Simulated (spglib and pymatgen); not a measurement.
**MnTlCuSe2 in I-4m2**

```cif
data_Cu2Mn2Se4Tl2
_chemical_formula_sum 'Mn2 Tl2 Cu2 Se4'
_space_group_name_H-M_alt 'I-4m2'
_space_group_IT_number 119
_space_group_name_Hall 'I -4 -2'
_cell_length_a 4.02458
_cell_length_b 4.02458
_cell_length_c 14.31665
_cell_angle_alpha 90.000
_cell_angle_beta 90.000
_cell_angle_gamma 90.000
loop_
_atom_site_label
_atom_site_type_symbol
_atom_site_symmetry_multiplicity
_atom_site_Wyckoff_symbol
_atom_site_fract_x
_atom_site_fract_y
_atom_site_fract_z
_atom_site_occupancy
Mn1 Mn 2 c 0.00000 0.50000 0.25000 1
Tl1 Tl 2 a 0.00000 0.00000 0.00000 1
Cu1 Cu 2 d 0.50000 0.00000 0.25000 1
Se1 Se 4 e 0.00000 0.00000 0.35850 1
```

### Question
Decompose the zone-centre vibrations into irreducible representations and say which are IR or Raman active.

### Answer
Point group -42m, 5 atoms in the primitive cell, 15 modes. Γ = A1 + 4B2 + 5E. Acoustic: B2 + E. IR active: 3B2 + 4E. Raman active: A1 + 3B2 + 4E. Silent: none. (Labels as in phonopy's character tables, standard setting.)

Coordinates from mp-1221565 of the Materials Project (computed, not measured). By spglib and pymatgen, symprec 0.01 Å.
